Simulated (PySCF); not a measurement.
Gas-phase reaction: GeH₂ + NH₃ = GeH₄ + NH

Energies from PySCF (xtb for GFN2), thermal terms from the rigid-rotor harmonic-oscillator model, ideal gas at 1 bar. † marks an energy on the PBE0/def2-TZVP geometry and frequencies; other levels use their own. MP2 and CCSD(T) freeze the core. Open shells (unrestricted): NH (multiplicity 3); the rest are closed-shell singlets. GFN2 has no spin-polarisation term. B3LYP is the form with VWN-RPA correlation. Ge: all electrons, no relativistic terms. GeH₂: computed as isolated molecules; such fragments, hydroxides, amides, oligomers or adducts are transient or little studied in the gas. MP2 isn't extrapolated to the basis-set limit; its ΔH°(298 K) is 194.8 kJ in def2-SVP and 223.5 kJ in def2-TZVPP. CCSD(T) isn't extrapolated to the basis-set limit; its ΔH°(298 K) is 184.7 kJ in def2-SVP and 205.4 kJ in def2-TZVPP. The harmonic model lacks anharmonicity and excited electronic states, which grow with temperature; levels with a mode under 35 cm⁻¹ are left out.

```
level               ΔE electronic, kJ  ΔH°(298 K), kJ  ΔS°(298 K), J/K  ΔG°(1000 K), kJ
------------------  -----------------  --------------  ---------------  ---------------
B3LYP/def2-TZVP†                  252             229              -14              239
CCSD(T)/def2-SVP†                 207             185              -14              195
GFN2-xTB                          518             501              -15              511
M06-2X/def2-TZVP†                 256             234              -14              244
MP2/def2-SVP†                     217             195              -14              205
PBE/def2-SVP                      255             233              -14              243
PBE0/def2-QZVP†                   245             223              -14              233
PBE0/def2-SVP†                    229             206              -14              216
ωB97M-V/def2-TZVP†                254             232              -14              242
```
ΔH° is lowest at CCSD(T)/def2-SVP† and highest at GFN2-xTB. No reference value is set beside these.
